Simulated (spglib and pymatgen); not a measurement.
Space group C2/c (No. 15); a = 23.9349 Å, b = 8.0801 Å, c = 14.5094 Å, α = γ = 90.00°, β = 125.32°

| atom | site | symmetry | x | y | z |
|---|---|---|---|---|---|
| Cs | 4c | -1 | 0.2500 | 0.2500 | 0.0000 |
| Cs | 8f | 1 | 0.0889 | 0.2730 | 0.1805 |
| Hg | 4e | 2 | 0.0000 | 0.2495 | 0.7500 |
| Hg | 8f | 1 | 0.1639 | 0.7412 | 0.0776 |
| Br | 8f | 1 | 0.4098 | 0.3000 | 0.2855 |
| Br | 8f | 1 | 0.0847 | 0.0223 | 0.4593 |
| Br | 8f | 1 | 0.2555 | 0.0671 | 0.2478 |
| Br | 4d | -1 | 0.2500 | 0.2500 | 0.5000 |
| Br | 8f | 1 | 0.4237 | 0.0168 | 0.0673 |

Primitive lattice vectors (Å):
```
11.9675  -4.0401   0.0000
11.9675   4.0401   0.0000
-8.3892   0.0000  11.8382
```

**Question.** Give the reciprocal lattice vectors (with 2π) and the volume of the Brillouin zone.

**Answer.** rows in 1/Å:
```
 0.2625  -0.7776   0.1860
 0.2625   0.7776   0.1860
 0.0000   0.0000   0.5308
```

Zone volume 0.2167 Å⁻³.

**Question.** Reduce the Γ-centred 6×6×4 Monkhorst–Pack mesh by symmetry and time reversal: how many points are left?

**Answer.** 47 of 144.

Structure: Materials Project mp-1194175, relaxed with DFT. Analysis: spglib and pymatgen, 0.01 Å.
